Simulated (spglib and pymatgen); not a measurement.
## Cs₃Fe₂Cl₉: a form to analyse

Space group P6₃/mmc (No. 194); a = b = 7.483 Å, c = 18.159 Å, α = β = 90.00°, γ = 120.00°

```json
[
 {"atom": "Cs", "site": "4f", "symmetry": "3m.", "x": "0.3333", "y": "0.6667", "z": "0.0833"},
 {"atom": "Cs", "site": "2b", "symmetry": "-6m2", "x": "0.0000", "y": "0.0000", "z": "0.2500"},
 {"atom": "Fe", "site": "4f", "symmetry": "3m.", "x": "0.6667", "y": "0.3333", "z": "0.1545"},
 {"atom": "Cl", "site": "12k", "symmetry": ".m.", "x": "0.3596", "y": "0.1798", "z": "0.0916"},
 {"atom": "Cl", "site": "6h", "symmetry": "mm2", "x": "0.5207", "y": "0.0414", "z": "0.2500"}
]
```

With the formal charges Cs +1, Fe +3, Cl -1, give the electrostatic site potentials and the Ewald energy per formula unit.

Ewald energy -123.75 eV per Cs3Fe2Cl9 (-11940 kJ/mol). Potentials: Cs (4f) -7.58 V, Cs (2b) -7.01 V, Fe (4f) -22.40 V, Cl (12k) 9.11 V, Cl (6h) 12.09 V (zero of potential: the cell average). This is the point-charge term alone, without repulsion, polarisation or covalency.

Coordinates from mp-29575 of the Materials Project (computed, not measured). Analysis: spglib and pymatgen, 0.01 Å.
